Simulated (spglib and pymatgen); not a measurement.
Film: BaTi2As2O, P4/mmm (No. 123), a = b = 4.0650 Å, c = 7.3674 Å, α = β = γ = 90.00°.

Substrate: AlN, P6₃mc (No. 186), a = b = 3.1286 Å, c = 5.0170 Å, α = β = 90.00°, γ = 120.00°; face (110).

How well do low-index faces of BaTi2As2O match AlN (110)? Give a small common cell within about 3 % in length and 1 % in angle.

This is not unique; one that fits is lattice matching after Zur and McGill, cells up to 250 Å², about 3 % in length and 1 % in angle, strain as put on the film; geometry alone, chemistry at the interface ignored.

```csv
film face,film meshes,substrate meshes,area (Å²),side 1 (Å),side 2 (Å),angle (°),strain 1 (%),strain 2 (%)
(001),none,–,–,–,–,–,–,–
(100),8,9,244.7,15.05,16.26,90.0,+2.1,-0.0
(110),none,–,–,–,–,–,–,–
(101),7,9,244.7,11.94,20.79,80.3,+2.1,+0.0
```

AlN: Coordinates from mp-661 of the Materials Project (computed, not measured).

Coordinates from mp-1018735 of the Materials Project (computed, not measured). By spglib and pymatgen, symprec 0.01 Å.
